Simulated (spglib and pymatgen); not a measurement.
This cell was written in a non-standard basis with a shifted origin.

```xyz
7
Lattice="-2.1499 -2.1499 7.4178 -2.1499 2.1499 -7.4178 0.0000 -4.2998 0.0000" Properties=species:S:1:pos:R:3 pbc="T T T"
Cs    -2.4090    -3.1537     4.1173
Cs    -2.4090    -3.1537    -0.2242
H     -2.4090    -1.0038    -5.4713
H     -0.2592    -1.0038     0.0053
H     -2.4090    -3.1537    -3.5301
H     -2.4090    -1.0038     1.9465
Mg    -2.4090     1.1461    -5.4713
```

Question: What is the symmetry of this crystal? Give space group, standard cell and sites.

Answer: Tetragonal, point group 4/mmm, Pearson symbol tI14; the primitive cell holds 7 atoms. Sites, in one of the equivalent choices of origin:

Space group I4/mmm (No. 139); a = b = 4.2998 Å, c = 14.8357 Å, α = β = γ = 90.00°

```csv
atom,site,symmetry,x,y,z
Cs,4e,4mm,0.0000,0.0000,0.3537
Mg,2a,4/mmm,0.0000,0.0000,0.0000
H,4c,mmm.,0.0000,0.5000,0.0000
H,4e,4mm,0.0000,0.0000,0.1308
```

Structure: Materials Project mp-23752, relaxed with DFT. (spglib and pymatgen; tolerance 0.01 Å.)
